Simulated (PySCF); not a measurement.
Gas-phase reaction: HCOOH + 2 C3H8 = CO2 + 6 CH3

Computed with PySCF (xtb for GFN2) and rigid-rotor harmonic-oscillator thermochemistry at 1 bar. The comparison is the NASA 1993 polynomial table, which mixes measured and estimated data. † marks an energy on the PBE0/def2-TZVP geometry and frequencies; other levels use their own. MP2 freezes the core. 6-31G* has spherical d functions here. Open shells (unrestricted): CH3 (multiplicity 2); the rest are closed-shell singlets. GFN2 has no spin-polarisation term. B3LYP is the form with VWN-RPA correlation. MP2 isn't extrapolated to the basis-set limit.

| level | ΔH°(298 K), kJ |
|---|---|
| table | 1075.8 |
| B3LYP/6-31G* | 1037.1 |
| GFN2-xTB | ? |
| HF/def2-TZVP† | ? |
| MP2/def2-TZVPP† | 1087.7 |
| PBE0/def2-SVP† | 1100.1 |
| ωB97M-V/def2-TZVP† | ? |

**Question.** What belongs in the gaps?

**Answer.** 
- GFN2-xTB, ΔH°(298 K), kJ: 1473.3
- HF/def2-TZVP†, ΔH°(298 K), kJ: 641.9
- ωB97M-V/def2-TZVP†, ΔH°(298 K), kJ: 1085.6
